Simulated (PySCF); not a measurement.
C2HF4, SMILES F[C](F)C(F)F, multiplicity 2.

Geometry optimised at B3LYP-D3(BJ)/def2-SVP. The isomer is the one that the SMILES or the coordinates give; other isomers of the formula were not compared. One conformer was computed; it need not be the lowest.

The numbers are results of M06-2X/def2-TZVP in PySCF, not measurements.

```yaml
total_energy: -476.15273 hartree
"α spin, highest occupied and lowest empty level": -8.94 and 2.11 eV
"β spin, highest occupied and lowest empty level": -12.44 and -1.51 eV
dipole_moment: 0.344 e·Å
quadrupole, principal values (traceless, Buckingham form, about the centre of nuclear charge): -3.36, -0.81, 4.17 D·Å
mean_static_polarisability: 26.4 bohr³ (3.91 Å³)
polarisability_principal_values: 24.4, 26.8, 27.9 bohr³
"⟨S²⟩": 0.754 (pure state 0.75)
```
